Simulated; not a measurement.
ClO$_{3}$Re, singlet, at a GFN2-xTB geometry (such geometries of metal compounds can be far from the true shape) (core potentials on Re); BLYP/def2-SVPD run with an electronic-structure code.

The input:
Input for the program:
```yaml
crystal:
  periodic: [false, false, false]
  atoms:
    - {symbol: Re, position_ang: [0.16812656, -0.01347504, -0.11910118]}
    - {symbol: O, position_ang: [1.15972568, 1.26571270, 0.26276853]}
    - {symbol: O, position_ang: [0.90492451, -1.46700243, 0.21226182]}
    - {symbol: O, position_ang: [-0.32992847, 0.06225496, -1.70391054]}
    - {symbol: Cl, position_ang: [-1.55807447, 0.12487682, 1.10374294]}
basis:
  gaussian:
    orbitals: def2-SVPD
hamiltonian:
  xc: blyp
accuracy: high
```

**Question.** Predict the main parts of the log of this run.

**Answer.** 
```
Functional definition: BLYP
2586 factors; integrals over basis functions are off by at most 3.6e-9 eV
mean field evaluation 1: about -20761.0528 eV, gradient 1.3e2 eV
mean field evaluation 2: about -20456.1406 eV, gradient 3.6e2 eV
mean field evaluation 4: about -20787.6017 eV, gradient 2.5e1 eV
mean field evaluation 8: about -20789.1019 eV, gradient 5.6e-1 eV
mean field evaluation 16: about -20789.1016 eV, gradient 5.4e-3 eV
mean field -20789.10163104 eV, -763.9853935813 hartree, gradient 6.3e-8 eV, S^2 0.000000; 0 other end points of the search recorded, 0 dependent functions left out
reference -20789.10168037 eV, -763.9853953945 hartree; 28, 28 occupied and 103, 103 virtual orbitals, 2586 factors
Total energy: -20789.10168037 eV, -763.9853953945 hartree
```
